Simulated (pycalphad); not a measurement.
Source of the numbers: pycalphad with the COST 507 light-alloy database (1999); pressure 1 atm. These are 1990s assessments: newer ones move some temperatures and phases. Amounts are mole fractions of atoms.

### Question
Give the equilibrium state of Y-18.4Cu (at.%) at 800 K.

### Answer
```
T = 800.00 K, P = 101325 Pa, N = 1 mol of atoms
G = -49286 J/mol, H = 5774 J/mol, S = 68.82 J/(mol K)  (SER reference)
chemical potentials (J/mol): Y -43439, Cu -75216
phase             fraction       x(Y)      x(Cu)
HCP_A3              0.6320     1.0000   1.19e-07
CUY                 0.3680     0.5000     0.5000
```

### Question
Give the equilibrium state of Y-18.4Cu (at.%) at 1225 K.

### Answer
```
T = 1225.00 K, P = 101325 Pa, N = 1 mol of atoms
G = -82283 J/mol, H = 24879 J/mol, S = 87.48 J/(mol K)  (SER reference)
chemical potentials (J/mol): Y -77043, Cu -105520
phase             fraction       x(Y)      x(Cu)
LIQUID              0.5671     0.6755     0.3245
HCP_A3              0.4329     1.0000   8.23e-07
```

Database names, with the compositions (at.%) that they take in these runs: CUY: Y 50 Cu 50. HCP_A3 is hcp.
